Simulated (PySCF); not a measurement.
Gas-phase reaction: 2 BI₃ + 6 Cl ⇌ 3 I₂ + 2 BCl₃

Energies from PySCF, thermal terms from the rigid-rotor harmonic-oscillator model, ideal gas at 1 bar. † marks an energy on the PBE0/def2-TZVP geometry and frequencies. MP2 and CCSD(T) freeze the core. Open shells (unrestricted): Cl (multiplicity 2); the rest are closed-shell singlets. Spin-orbit splitting is ignored; it lowers the true energy and changes the entropy of Cl. B3LYP is the form with VWN-RPA correlation. I: scalar-relativistic def2 core potential, no spin-orbit coupling. MP2 isn't extrapolated to the basis-set limit. CCSD(T) isn't extrapolated to the basis-set limit.

| level | ΔH°(298 K), kJ |
|---|---|
| B3LYP/def2-TZVP† | -1368 |
| BLYP/def2-TZVP† | … |
| CCSD(T)/def2-TZVPP† | -1289 |
| MP2/def2-SVP† | -1282 |
| PBE0/def2-QZVP† | … |
| LDA/def2-TZVP† | … |

Question: What belongs in the gaps?

Answer: 
- BLYP/def2-TZVP†, ΔH°(298 K), kJ: -1378
- PBE0/def2-QZVP†, ΔH°(298 K), kJ: -1410
- LDA/def2-TZVP†, ΔH°(298 K), kJ: -1671
